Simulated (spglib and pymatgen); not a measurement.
Simulated powder pattern, Fe Kα, λ = 1.93735 Å (kinematic, ideal powder, no thermal factors, no anomalous dispersion; the 14 strongest lines at most, above 1 %, up to 2θ = 90°):

```tsv
2θ (°)	I/Imax (%)
18.83	16
29.61	31
31.95	23
38.20	100
46.53	13
47.04	24
48.24	24
52.54	53
57.63	16
58.36	13
66.79	19
74.09	29
83.23	17
89.88	21
```

Task: To which candidate does the pattern belong?
A. Er2Al3Cu, R-3m, hexagonal axes (No. 166), a = b = 5.4889 Å, c = 13.0296 Å, α = β = 90.00°, γ = 120.00°
B. Pr3(Al3Os)4, P6₃/mmc (No. 194), a = b = 8.8793 Å, c = 9.6862 Å, α = β = 90.00°, γ = 120.00°
C. Er2Al3Ga, R-3m, hexagonal axes (No. 166), a = b = 5.4645 Å, c = 13.4237 Å, α = β = 90.00°, γ = 120.00°
D. Er3(Al3Os)4, P6₃/mmc (No. 194), a = b = 8.7536 Å, c = 9.4819 Å, α = β = 90.00°, γ = 120.00°

Result: D, Er3(Al3Os)4, P6₃/mmc (No. 194), a = b = 8.7536 Å, c = 9.4819 Å, α = β = 90.00°, γ = 120.00°

Other candidates: Pr3(Al3Os)4, DFT-relaxed, Materials Project mp-1209374; Er2Al3Ga, DFT-relaxed, Materials Project mp-1225037; Er2Al3Cu, DFT-relaxed, Materials Project mp-1225048.

Coordinates from mp-1212920 of the Materials Project (computed, not measured). (spglib and pymatgen; tolerance 0.01 Å.)
